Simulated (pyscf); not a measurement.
`[O]=[Nb]([OH])([OH])[OH]` + `[NH3]` -> `[NH2][Nb](=[O])([OH])[OH]` + `[OH2]`, a four-centre exchange (singlet surface; Nb–O, H–N broken, N–Nb, H–O formed). PySCF, gas phase, ωB97X-D3(BJ)/def2-SVP geometries. Energies in kcal/mol from the separated reactants.

Small-basis levels: PySCF, no dispersion term, spherical d functions. AM1 to PM7: differences of heats of formation from MOPAC, which are fitted to 298 K values and so differ in kind from electronic energies by zero-point and thermal terms. Cost: rough CPU time at the saddle relative to B3LYP/6-31G*+LANL2DZ, from one job on a shared machine.

| level | barrier | reaction energy | cost |
|---|---|---|---|
| HF/6-31G*+LANL2DZ | 21.3 | +13.4 | 0.1 |
| SVWN5/6-31G*+LANL2DZ | -7.9 | +13.1 | 1 |
| BP86/6-31G*+LANL2DZ | 7.0 | +13.6 | 2 |
| B3LYP/6-31G*+LANL2DZ | 10.4 | +14.0 | 1 |
| M06-2X/6-31G*+LANL2DZ | 3.6 | +11.1 | 3 |
| B3LYP/6-311+G**+LANL2DZ | 13.3 | +8.6 | 2 |
| B3LYP/def2-SVP | 8.9 | +14.2 | 1 |
| PM6 | 23.5 | +14.9 | – |
| PM7 | 32.6 | -4.9 | – |
| ωB97M-D3(BJ)/def2-TZVP | 11.9 | +11.9 | – |

Against the last row the barrier runs from -19.8 (SVWN5/6-31G*+LANL2DZ) to +20.8 kcal/mol (PM7). ωB97M-D3(BJ)/def2-TZVP has limits of its own. On the reactant side the descent ends in an adduct with a N–Nb contact, 16.3 kcal/mol under the separated species and 26.3 kcal/mol under the saddle at ωB97X-D3(BJ)/def2-TZVP. On the product side the descent ends in an adduct with a Nb–O contact, 8.5 kcal/mol under the separated species and 6.9 kcal/mol under the saddle at ωB97X-D3(BJ)/def2-TZVP. What is counted as formed (N–Nb) is already present as a longer contact in the reactant adduct; forming that adduct is a step of its own. What is counted as broken (Nb–O) persists as a longer contact in the product adduct; parting that adduct is a step of its own. One saddle was located; it need not be the lowest between these sides. In the def2 sets elements past Kr carry core potentials, without spin-orbit coupling.
